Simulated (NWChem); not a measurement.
System: CHAlFNO2; SMILES [OH][Al]([F])[N]=C=O

```xyz
7

Al    -0.0014    -0.9227     0.0000
F     -1.4656    -1.6846     0.0000
N      0.0295     0.8384     0.0000
C     -0.0092     2.0390     0.0000
O     -0.0369     3.2053     0.0000
O      1.3825    -1.8763     0.0000
H      2.2921    -1.5774     0.0000
```
Atoms are numbered in this order, from 1.

All runs: NWChem. All runs use the structure optimised with PBE0/def2-SVP.

**Question.** Taking TPSS/pcseg-2 as the yardstick, which of these has the fewest basis functions while keeping “highest occupied level (eV)” within 0.1 eV of it: TPSS/aug-pcseg-1; TPSS/pcseg-1; TPSS/def2-SVP; TPSS/STO-3G?

**Answer.** TPSS/pcseg-1.
```csv
level,basis functions,highest occupied level (eV)
TPSS/STO-3G,35,-2.75
TPSS/pcseg-1,93,-7.65
TPSS/def2-SVP,93,-7.36
TPSS/aug-pcseg-1,151,-7.65
TPSS/pcseg-2,198,-7.63
```

The yardstick is one finite set, not the basis-set limit.
